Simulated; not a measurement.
## Phonons of Ir-Zn stack of (100) layers

The plan: relax Ir-Zn stack of (100) layers, check its phonons, and, if the lattice is stable, compute its Eliashberg function and ρ(T).

Main program and level: unnamed code; DFT PBEsol, scalar-relativistic, plane waves, PAW.

## 1. Set-up

The cell holds 2 atoms: 1 Ir and 1 Zn. Its edges and angles: a = 2.776 Å, b = 2.776 Å, c = 12.963 Å, α = 90.0°, β = 90.0°, γ = 90.0°. Vacuum lies along c.

## 2. Rough relaxation

Large forces or a large pressure at the start call for a first relaxation with loose thresholds.

input.yaml

```yaml
crystal:
  lattice:
    - [2.77596, 0.0, 0.0]
    - [0.0, 2.77596, 0.0]
    - [0.0, 0.0, 12.9629]
  atoms:
    - { symbol: Ir, position: [0.0, 0.0, 0.42428782] }
    - { symbol: Zn, position: [0.5, 0.5, 0.57571218] }
  periodic: [true, true, false]
kpoints:
  mp_grid: { grid: [8, 8, 1] }
hamiltonian:
  xc: pbesol
scf:
  occupations: { method: gaussian, width: 0.1 }
output:
  forces: true
  stress: true
  eigenvalues: true
relax:
  adjacent_minimum: "off"
  f_tol: 0.05
  max_steps: 80
  cell: { stress_2d_tol: 0.02 }
```

The run is started by

```sh
dft run input.yaml --threads 4 --pin off --max-ram 16384MiB --backend cpu --events-out ev --progress --plain --runs-dir out
```

Numbers of over 12 decimals in the logs are rounded to 6 here.

Output:

```text
Warning: crystal.periodic: the lattice vector that does not repeat stood 0.000° off the slab's normal, 12.963 Å along it as the deck builds it. The run solves the slab on a vector along the normal, 27.726 Å long, with every atom where it was (on the deck's vector they left 11.00 Å outside them, and the widest stretch free of ions among them is 1.96 Å). A fractional position that the run reports is one of the run's ce [...]
The last accepted step is kept in <dir> (removed where the run ends without a failure and the disk answers)
crystal.periodic: the lattice vector that does not repeat stood 0.000° off the slab's normal, 12.963 Å along it as the deck builds it. The run solves the slab on a vector along the normal, 27.726 Å long, with every atom where it was (on the deck's vector they left 11.00 Å outside them, and the widest stretch free of ions among them is 1.96 Å). A fractional position that the run reports is one of the run's cell, which [...]
Engine: dft, aarch64-unknown-linux-gnu
Pseudopotentials: kind: paw
Pseudopotential: Ir, paw, valence charge 17, recommended cutoff 420 eV (normal), Ir.paw
Pseudopotential: Zn, paw, valence charge 12, recommended cutoff 420 eV (normal), Zn.paw
Functional definition: PBEsol
  exchange = pbesol_x
  correlation = pbesol_c
Crystal: 2 atoms, lattice volume = 213.654 Å³
Basis set: ecut = 420 eV, 4257 PW (Γ), exchange–correlation on 40×40×384 points (8 copies of the dense FFT grid, shifted against one another)
Bands: 19, of which v1, the nominal top of the filled ones, is band 15 counted from 1 (14 counted from 0)
Symmetry: 8 space group operations
Space group: P4mm (ITA 99), of the structure as read, at distance tolerance 6.0e-5 Å
k-points: 15 of 64
Non-local potential: Ir, projectors of the file, l = 0: 3, l = 1: 2, l = 2: 2, l = 3: 1
Non-local potential: Zn, projectors of the file, l = 0: 2, l = 1: 2, l = 2: 3, l = 3: 1
PAW form: soft (Blöchl's): semilocal exchange-correlation on the pseudo side does not see the compensation charge
PAW frozen core: Ir, regenerated for the run's functional, and the local potential with it (the file was generated under x = pbe(κ = 0.804, μ = 0.219515), c = pbe(β = 0.066725))
PAW frozen core: Zn, regenerated for the run's functional, and the local potential with it (the file was generated under x = pbe(κ = 0.804, μ = 0.219515), c = pbe(β = 0.066725))
PAW one-centre angular grid: Ir, 590 points (default); XC on 64 Gauss nodes
PAW one-centre angular grid: Zn, 590 points (default); XC on 64 Gauss nodes
Initial density: superposition of atomic densities (neutral atoms: chi_scale 0, normalization atom), corrected by the library's trained network
Initial wavefunctions: pseudopotential atomic-orbital guess
Functional: x = pbesol(κ = 0.804, μ = 0.123457), c = pbesol(β = 0.046)
SCF iter   1: F=—  HF=-15077.529223 eV  |F-HF|=—  |Δ(HF+E_count)|=         —  Δρ=4.39e-3  dr2=4.87e-2  ethr=1.77e-3  ⟨swp⟩=13.1  Hψ=2556  notcnv=0
preconditioner: auto → LDOS  [metal: Δε(μ)=0.034 eV  Ē_g=8.334 eV  σ=0.100 eV  W_gap=0.19  n_scr=16 (ndim 8)  ℏωp=11.6 eV  f_vac=0.775  D(μ)=3.35/eV (n_scr^D=14)  β→1.0]
SCF iter   2: F=—  HF=-15077.523214 eV  |F-HF|=—  |Δ(HF+E_count)|=   6.01e-3  Δρ=2.61e-3  dr2=1.77e-2  ethr=1.68e-4  ⟨swp⟩=3.8  Hψ=847  notcnv=0  defer=6
SCF iter   3: F=—  HF=-15077.521344 eV  |F-HF|=—  |Δ(HF+E_count)|=   1.87e-3  Δρ=1.16e-3  dr2=2.37e-3  ethr=6.10e-5  ⟨swp⟩=2.3  Hψ=511  notcnv=0  defer=6
SCF iter   4: F=—  HF=-15077.520607 eV  |F-HF|=—  |Δ(HF+E_count)|=   7.37e-4  Δρ=3.64e-4  dr2=2.70e-4  ethr=8.16e-6  ⟨swp⟩=3.5  Hψ=696  notcnv=0  defer=4
SCF iter   5: F=—  HF=-15077.520568 eV  |F-HF|=—  |Δ(HF+E_count)|=   3.89e-5  Δρ=1.11e-4  dr2=3.93e-5  ethr=9.30e-7  ⟨swp⟩=3.1  Hψ=600  notcnv=0  defer=4
SCF iter   6: F=—  HF=-15077.520544 eV  |F-HF|=—  |Δ(HF+E_count)|=   2.37e-5  Δρ=5.31e-5  dr2=7.39e-6  ethr=1.35e-7  ⟨swp⟩=3.3  Hψ=544  notcnv=0  defer=4
SCF iter   7: F=—  HF=-15077.520549 eV  |F-HF|=—  |Δ(HF+E_count)|=   4.65e-6  Δρ=6.37e-6  dr2=3.30e-7  ethr=2.55e-8  ⟨swp⟩=3.1  Hψ=581  notcnv=0  defer=4
iter 8 did not close the SCF: its close was put off until two iterations running show no level that it waits for move by more than its bar (scf_convergence_deferred on its scf_iter line)
SCF iter   8: F=-15077.520549 eV  HF=-15077.520549 eV  |F-HF|=3.19e-8  |Δ(HF+E_count)|=   2.54e-7  Δρ=2.80e-6  dr2=9.06e-8  ethr=3.45e-10  ⟨swp⟩=14.8  Hψ=2041  notcnv=0
iter 9 did not close the SCF: its close was put off until two iterations running show no level that it waits for move by more than its bar (scf_convergence_deferred on its scf_iter line)
SCF iter   9: F=-15077.520549 eV  HF=-15077.520549 eV  |F-HF|=4.19e-9  |Δ(HF+E_count)|=   1.10e-7  Δρ=7.63e-7  dr2=2.55e-9  ethr=3.12e-10  ⟨swp⟩=6.2  Hψ=1334  notcnv=0
SCF iter  10: F=-15077.520549 eV  HF=-15077.520549 eV  |F-HF|=3.37e-9  |Δ(HF+E_count)|=   2.75e-9  Δρ=1.88e-7  dr2=1.23e-10  ethr=8.79e-12  ⟨swp⟩=3.8  Hψ=1087  notcnv=0
SCF 1 converged in 10 iterations: F = -15077.520549 eV  dr2 = 1.23e-10
  greatest PAW one-centre occupation: 1.000 electrons in one spin orbital (limit 2), on the Ir atom at site 0 (counted from 0), in its partial waves of l = 0
relax step   1: F+E_penalty+E_count = -15077.52054942 eV  Δ(F+E_penalty+E_count) = +0.000e0 eV  max|allowed force component| = 1.355e0 eV/Å  Δτ_max = 0.0000 Å  P = -12.348 N/m  Ω = 213.654 Å³  fix = [c, alpha, beta]  reactions: c -0.000 N/m  (10 SCF iters, dr2 threshold 1.00e-7 eV, accepted)
Crystal: 2 atoms, lattice volume = 193.219 Å³
Basis set: ecut = 420 eV, 3785 PW (Γ), exchange–correlation on 40×40×384 points (8 copies of the dense FFT grid, shifted against one another)
Initial density: handed on by an earlier stage of this run
Initial wavefunctions: those handed on with the density
iter 1 solved again at ethr=6.85e-4 eV; its pass at ethr=3.10e-3 eV (dr2=1.99e-1 eV) is discarded
SCF iter   1: F=—  HF=-15077.996892 eV  |F-HF|=—  |Δ(HF+E_count)|=         —  Δρ=7.49e-3  dr2=1.98e-1  ethr=6.85e-4  ⟨swp⟩=1.9  Hψ=2861  notcnv=0
preconditioner: auto → LDOS  [metal: Δε(μ)=0.088 eV  Ē_g=9.358 eV  σ=0.100 eV  W_gap=0.46  n_scr=16 (ndim 8)  ℏωp=12.2 eV  f_vac=0.784  D(μ)=3.27/eV (n_scr^D=14)  β→1.0]
SCF iter   2: F=—  HF=-15077.990720 eV  |F-HF|=—  |Δ(HF+E_count)|=   6.17e-3  Δρ=6.30e-3  dr2=1.97e-1  ethr=6.83e-4  ⟨swp⟩=3.9  Hψ=775  notcnv=0
SCF iter   3: F=—  HF=-15077.957558 eV  |F-HF|=—  |Δ(HF+E_count)|=   3.32e-2  Δρ=1.92e-3  dr2=2.38e-2  ethr=6.81e-4  ⟨swp⟩=2.5  Hψ=694  notcnv=0  defer=6
[...]
SCF iter   9: F=-15078.048524 eV  HF=-15078.048524 eV  |F-HF|=5.98e-9  |Δ(HF+E_count)|=   3.58e-8  Δρ=5.02e-7  dr2=3.15e-10  ethr=4.99e-11  ⟨swp⟩=4.9  Hψ=1417  notcnv=0
SCF iter  10: F=-15078.048524 eV  HF=-15078.048524 eV  |F-HF|=1.70e-9  |Δ(HF+E_count)|=   4.42e-9  Δρ=1.86e-7  dr2=5.63e-11  ethr=1.09e-12  ⟨swp⟩=3.5  Hψ=1239  notcnv=0
SCF 3 converged in 10 iterations: F = -15078.048524 eV  dr2 = 5.63e-11
relax step   3: F+E_penalty+E_count = -15078.04852379 eV  Δ(F+E_penalty+E_count) = -9.393e-2 eV  max|allowed force component| = 3.751e-2 eV/Å  Δτ_max = 0.0848 Å  P = -3.404 N/m  Ω = 191.318 Å³  energy of the carried Pulay correction = +1.656e-3 eV  fix = [c, alpha, beta]  reactions: c -0.000 N/m  (10 SCF iters, dr2 threshold 2.00e-7 eV, accepted)
[...]
relax step   4: F+E_penalty+E_count = -15078.08053074 eV  Δ(F+E_penalty+E_count) = -3.201e-2 eV  max|allowed force component| = 9.162e-2 eV/Å  Δτ_max = 0.0385 Å  P = -0.707 N/m  Ω = 183.411 Å³  energy of the carried Pulay correction = +2.288e-3 eV  fix = [c, alpha, beta]  reactions: c -0.000 N/m  (10 SCF iters, dr2 threshold 2.00e-7 eV, accepted)
[...]
relax step   5: F+E_penalty+E_count = -15078.08160615 eV  Δ(F+E_penalty+E_count) = -1.075e-3 eV  max|allowed force component| = 1.840e-2 eV/Å  Δτ_max = 0.0021 Å  P = -0.047 N/m  Ω = 182.509 Å³  energy of the carried Pulay correction = +2.361e-3 eV  fix = [c, alpha, beta]  reactions: c -0.000 N/m  (6 SCF iters, dr2 threshold 2.00e-7 eV, accepted)
[...]
relax step   6: F+E_penalty+E_count = -15078.08163802 eV  Δ(F+E_penalty+E_count) = -3.187e-5 eV  max|allowed force component| = 9.572e-4 eV/Å  Δτ_max = 0.0020 Å  P = +0.019 N/m  Ω = 182.567 Å³  energy of the carried Pulay correction = +2.357e-3 eV  fix = [c, alpha, beta]  reactions: c +0.000 N/m  (7 SCF iters, dr2 threshold 3.91e-9 eV, accepted)
[...]
relax step   7: F+E_penalty+E_count = -15078.07894262 eV  Δ(F+E_penalty+E_count) = +2.695e-3 eV  max|allowed force component| = 4.274e-4 eV/Å  Δτ_max = 0.0000 Å  P = +0.024 N/m  Ω = 182.567 Å³  fix = [c, alpha, beta]  reactions: c +0.000 N/m  stress off target by 2.41e-2 N/m on what of the cell is left free  SCF on the basis re-selected at this cell (its energy is not comparable with the rows above)  (11 SCF iters)
[...]
relax step   8: F+E_penalty+E_count = -15078.07893842 eV  Δ(F+E_penalty+E_count) = +4.200e-6 eV  max|allowed force component| = 7.247e-4 eV/Å  Δτ_max = 0.0002 Å  P = -0.001 N/m  Ω = 182.623 Å³  energy of the carried Pulay correction = -5.755e-6 eV  fix = [c, alpha, beta]  reactions: c -0.000 N/m  (7 SCF iters, dr2 threshold 1.02e-9 eV, accepted)
iter 1 solved again at ethr=3.84e-6 eV; its pass at ethr=3.10e-3 eV (dr2=1.11e-3 eV) is discarded
SCF iter   1: F=—  HF=-15078.078682 eV  |F-HF|=—  |Δ(HF+E_count)|=         —  Δρ=2.79e-5  dr2=7.68e-8  ethr=3.84e-6  ⟨swp⟩=4.5  Hψ=3909  notcnv=0
eigensolver tolerance schedule: the retry pair's looser diagonalisation over-reported the residual by 14519.32 of it (diagonalisation noise at an unbounded share of the residual, at the tolerance the schedule requests for it); recorded, not acted on — ethr = c·dr2/N_el stays at c = 1.0e-1
preconditioner: auto → LDOS  [metal: Δε(μ)=0.063 eV  Ē_g=9.442 eV  σ=0.100 eV  W_gap=0.32  n_scr=16 (ndim 8)  ℏωp=12.6 eV  f_vac=0.776  D(μ)=2.97/eV (n_scr^D=14)  β→1.0]
SCF iter   2: F=—  HF=-15078.078945 eV  |F-HF|=—  |Δ(HF+E_count)|=   2.63e-4  Δρ=5.57e-6  dr2=8.12e-8  ethr=2.65e-10  ⟨swp⟩=7.3  Hψ=1382  notcnv=0
SCF iter   3: F=—  HF=-15078.078945 eV  |F-HF|=—  |Δ(HF+E_count)|=  3.22e-10  Δρ=2.93e-6  dr2=1.21e-8  ethr=2.65e-10  ⟨swp⟩=2.5  Hψ=485  notcnv=0
SCF iter   4: F=—  HF=-15078.078944 eV  |F-HF|=—  |Δ(HF+E_count)|=   1.42e-6  Δρ=1.55e-6  dr2=5.46e-9  ethr=4.18e-11  ⟨swp⟩=3.8  Hψ=695  notcnv=0
SCF iter   5: F=—  HF=-15078.078945 eV  |F-HF|=—  |Δ(HF+E_count)|=   1.41e-6  Δρ=6.31e-7  dr2=2.80e-9  ethr=1.88e-11  ⟨swp⟩=3.1  Hψ=541  notcnv=0
SCF iter   6: F=—  HF=-15078.078945 eV  |F-HF|=—  |Δ(HF+E_count)|=   2.51e-7  Δρ=4.05e-7  dr2=5.94e-10  ethr=9.66e-12  ⟨swp⟩=3.3  Hψ=540  notcnv=0
SCF iter   7: F=—  HF=-15078.078945 eV  |F-HF|=—  |Δ(HF+E_count)|=   2.26e-7  Δρ=8.16e-8  dr2=3.88e-11  ethr=2.05e-12  ⟨swp⟩=3.3  Hψ=567  notcnv=0
SCF iter   8: F=—  HF=-15078.078945 eV  |F-HF|=—  |Δ(HF+E_count)|=   5.05e-8  Δρ=2.81e-8  dr2=2.80e-12  ethr=1.00e-12  ⟨swp⟩=1.8  Hψ=353  notcnv=0
SCF iter   9: F=-15078.078945 eV  HF=-15078.078945 eV  |F-HF|=4.29e-10  |Δ(HF+E_count)|=   5.75e-9  Δρ=9.94e-9  dr2=5.81e-13  ethr=1.00e-12  ⟨swp⟩=15.1  Hψ=2264  notcnv=0
SCF 9 converged in 9 iterations: F = -15078.078945 eV  dr2 = 5.81e-13
relax step   9: F+E_penalty+E_count = -15078.07894507 eV  Δ(F+E_penalty+E_count) = -6.643e-6 eV  max|allowed force component| = 7.299e-4 eV/Å  Δτ_max = 0.0000 Å  P = -0.001 N/m  Ω = 182.623 Å³  fix = [c, alpha, beta]  reactions: c -0.000 N/m  stress off target by 8.35e-4 N/m on what of the cell is left free  SCF on the basis re-selected at this cell (its energy is not comparable with the rows above)  (9 SCF iters)
basis re-selected at this cell: Δ(F+E_penalty+E_count) = -6.643e-6 eV, ΔP = -0.000 N/m vs the last step (what re-selecting the basis moved, of the pressure what is left beyond the Pulay correction that the steps carried, after the strain that the cell walked since its last selection, with what the two solves' SCF thresholds leave and, on support functions, any second-order correction that the steps lacked; it is no m [...]
SCF converged after 9 iterations
Free energy (F): -15078.078945 eV
Harris-Foulkes:  -15078.078945 eV  (|F-HF|=4.29e-10)
Internal energy: -15078.064098 eV  (E = F + TS)
E sigma→0 (E₀):  -15078.071522 eV
Entropy (-TS):   -0.014847 eV (-7.423 meV/atom)
Fermi energy:    -4.965803 eV
--- Per-component energies (eV) ---
  E_band       = -731.304090
  E_kinetic    = 754.687437
  E_local      = -69097.025864  (includes V_loc(G=0)·N_el)
  E_nonlocal   = 691.138759
  E_hartree    = 33949.215353
  E_xc         = -400.898385
  E_vxc        = -350.416303  (∫ρ·V_xc dr)
  E_paw        = -10878.224658  (= ΣΔE_a)
  E_vpaw       = -628.118562  (= ΣTr[D̂ρ^β])
  E_aug_tail   = -0.000301  (compensation charges beyond the density's cutoff)
  E_ewald      = 29901.980921
  E_core_change = 1.062640  (= ΣΔE_core)
  E_smearing   = -0.014847  (= −TS)
  E_closure    = 0.000000  (closes the sum)
  Σ components = -15078.078945   (vs F -15078.078945, Δ=0.00e0)
--- Forces (eV/Å), atoms counted from 1 ---
  atom   1  Ir    -0.00000000    -0.00000000     0.00072978
  atom   2  Zn     0.00000000     0.00000000    -0.00073012
  max |Σ_I F_I| component: 3.36e-7 eV/Å
--- 2D stress c σ (N/m, compression-positive) ---
       -0.000835       0.000000      -0.000000
        0.000000      -0.000835       0.000000
       -0.000000       0.000000      -0.000000
  P = ½ c Tr σ = -0.0008 N/m
--- Band table (eV; the first three rows and the last of 15) ---
  k-point 0: bands = [... 11 lower, -10.5574, -7.0761, -5.0358, -5.0358, -4.8262, -3.5350, -0.8322, 0.2086]
  k-point 1: bands = [... 11 lower, -10.0529, -6.8752, -6.3274, -4.9669, -4.0268, -3.5359, -0.4608, 0.5511]
  k-point 2: bands = [... 11 lower, -8.3482, -7.7335, -6.0165, -5.0643, -4.7858, -2.1720, 0.5746, 1.5300]
  k-point 14: bands = [... 11 lower, -8.4286, -5.5726, -1.8390, -1.8390, -1.4683, 0.6005, 3.0465, 3.3248]
--- Relaxed structure (7 steps of the walk, 7 accepted, 2 SCFs on fresh bases) ---
  F+E_penalty+E_count = -15078.07894507 eV   max|allowed force component| = 7.299e-4 eV/Å   (the final SCF, on the basis selected at the relaxed cell)
  cell:  # Å, volume = 182.6231 Å³
    - [2.566468, 0, 0]
    - [0, 2.566468, 0]
    - [0, 0, 27.725797672488]
  atoms:
    - { symbol: Ir, position: [1.7745830248381538e-18, 0, 0.199286] }
    - { symbol: Zn, position: [0.500000, 0.500000, 0.268254] }
```

Wall time 18 s (4 threads of Arm Neoverse V2, shared host); peak memory 0.49 GiB.

Relaxation path:

```tsv
step	energy less that of the first step (eV)	largest force component (eV/Å)	volume (Å³)
1	0.0000	1.3552	213.65
2	-0.4340	1.0815	193.22
3	-0.5280	0.0375	191.32
4	-0.5600	0.0916	183.41
5	-0.5611	0.0184	182.51
6	-0.5611	0.0010	182.57
7*	-0.5584	0.0004	182.57
8	-0.5584	0.0007	182.62
9*	-0.5584	0.0007	182.62
```

Relaxation steps marked * repeat the geometry before them on a plane-wave basis chosen anew for their cell, so energy and pressure can jump there.

The run keeps the 8 symmetry operations that it works with, so distortions that break them were not tested.

```tsv
cell as run	before	after	change
a (Å)	2.776	2.566	-7.5 %
b (Å)	2.776	2.566	-7.5 %
```

The atoms that moved most (Å, along periodic axes as changes of fractional coordinates times the final cell, across vacuum about the mean position):

```tsv
atom	dx	dy	dz	length
Ir1	0.000	0.000	0.025	0.025
Zn2	0.000	0.000	-0.025	0.025
```

Final coordinates:

```
Ir Zn
1.0
     2.56647    0.00000    0.00000
     0.00000    2.56647    0.00000
     0.00000    0.00000   27.72580
Ir Zn
1 1
Cartesian
  0.0000 0.0000 5.5254
  1.2832 1.2832 7.4375
```

This step gave:

- metallic on mesh: yes
- gap on the k-mesh: 0 eV

The relaxation ends with a largest force component of 7.3e-4 eV/Å.

[end of part 1 of 3]

[Logs are printed without paths, hosts, clocks, repeated set-up lines and the standing remarks that a program may print on its own settings, such as how far it seeks lower states.]

[Hosts, paths, dates, database ids (printed as entryN), source tags and the programs' standing remarks are cut or masked in the printed files.]
